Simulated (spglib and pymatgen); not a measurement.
```
CELL_PARAMETERS angstrom
      8.40369     0.00000     0.00000
      0.00000     2.62704     4.52836
      0.00000    -2.62704     4.52836
ATOMIC_POSITIONS crystal
  Hf 0.19513 0.66767 0.66767
  Hf 0.80487 0.66767 0.66767
  Hf 0.31798 0.33116 0.33116
  Hf 0.68202 0.33116 0.33116
  Mn 0.00000 0.16953 0.16953
  Mn 0.50000 0.34488 0.82644
  Mn 0.50000 0.82644 0.34488
  Mn 0.50000 0.83083 0.83083
  Al 0.25583 0.00198 0.00198
  Al 0.74417 0.00198 0.00198
  Al 0.00000 0.65619 0.17059
  Al 0.00000 0.17059 0.65619
```

**Question.** Find the space group, the conventional cell and the occupied Wyckoff positions.

**Answer.** Orthorhombic, point group mm2, Pearson symbol oS24; the primitive cell holds 12 atoms. Sites, in one of the equivalent choices of origin:

Space group Amm2 (No. 38); a = 8.4037 Å, b = 5.2541 Å, c = 9.0567 Å, α = β = γ = 90.00°

```tsv
atom	site	symmetry	x	y	z
Hf	4c	.m.	0.1951	0.0000	0.6677
Hf	4c	.m.	0.3180	0.0000	0.3312
Mn	2a	mm2	0.0000	0.0000	0.1695
Mn	4e	m..	0.5000	0.2592	0.0857
Mn	2b	mm2	0.5000	0.5000	0.3308
Al	4c	.m.	0.2558	0.0000	0.0020
Al	4d	m..	0.0000	0.2428	0.4134
```

Coordinates from mp-1224495 of the Materials Project (computed, not measured). By spglib and pymatgen, symprec 0.01 Å.
